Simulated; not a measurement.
def2 core potentials replace the inner electrons of Pb.

Z-matrix (Å, degrees):
```
Pb
N 1 2.3972
C 2 1.3775 1 123.29
N 3 1.3348 2 127.94 1 -28.06
C 4 1.3348 3 124.98 2 -7.31
C 2 1.3775 3 109.72 4 173.08
N 6 1.3348 2 127.94 3 -173.08
C 7 1.3348 6 124.98 2 7.31
N 8 1.3775 7 127.94 6 -7.31
C 9 1.3775 8 109.72 7 173.08
N 10 1.3348 9 127.94 8 -173.08
C 11 1.3348 10 124.98 9 7.31
N 12 1.3775 11 127.94 10 -7.30
C 13 1.3775 12 109.72 11 173.08
N 14 1.3348 13 127.94 12 -173.08
C 15 1.3348 14 124.98 13 7.31
N 16 1.3775 15 127.94 14 -7.31
C 16 1.4677 15 123.30 14 167.89
C 18 1.4019 16 132.37 15 3.26
H 19 1.0998 18 120.32 16 1.73
C 19 1.4035 20 121.98 18 179.98
H 21 1.1007 19 119.62 20 0.56
C 21 1.4147 22 119.19 19 179.67
H 23 1.1007 21 119.19 22 0.00
C 23 1.4035 24 119.62 21 179.67
H 25 1.0998 23 121.98 24 -0.56
C 25 1.4019 26 120.32 23 179.98
C 6 1.4677 7 123.30 8 -167.90
C 28 1.4019 6 132.37 7 -3.26
H 29 1.0998 28 120.32 6 -1.73
C 29 1.4035 30 121.98 28 -179.98
H 31 1.1007 29 119.62 30 -0.56
C 31 1.4147 32 119.19 29 -179.68
H 33 1.1007 31 119.19 32 0.00
C 33 1.4035 34 119.62 31 -179.68
H 35 1.0998 33 121.98 34 0.56
C 35 1.4019 36 120.32 33 -179.98
C 10 1.4677 11 123.30 12 -167.90
C 38 1.4019 10 132.37 11 -3.26
H 39 1.0998 38 120.32 10 -1.73
C 39 1.4035 40 121.98 38 -179.98
H 41 1.1007 39 119.62 40 -0.56
C 41 1.4147 42 119.19 39 -179.67
H 43 1.1007 41 119.19 42 0.00
C 43 1.4035 44 119.62 41 -179.68
H 45 1.0998 43 121.98 44 0.56
C 45 1.4019 46 120.32 43 -179.98
C 14 1.4677 15 123.30 16 -167.90
C 48 1.4019 14 132.37 15 -3.27
H 49 1.0998 48 120.32 14 -1.73
C 49 1.4035 50 121.98 48 -179.98
H 51 1.1007 49 119.62 50 -0.56
C 51 1.4147 52 119.19 49 -179.67
H 53 1.1007 51 119.19 52 0.00
C 53 1.4035 54 119.62 51 -179.68
H 55 1.0998 53 121.98 54 0.56
C 55 1.4019 56 120.32 53 -179.98
```
Charge 0, multiplicity 1.

Problem. Estimate the dipole moment, HOMO, HOMO–LUMO gap, charge on the central atom (Mulliken) and total energy that PBE0-D3(BJ)/def2-SVP // PBE-D3(BJ)/def2-SVP returns for this input.

Solution. 
The dipole moment comes out as 0.94 D and the HOMO is -5.30 eV. The HOMO–LUMO gap is 2.30 eV, the charge on the central atom (Mulliken) comes out as 0.93 e and the total energy is -1857.0745 Ha.
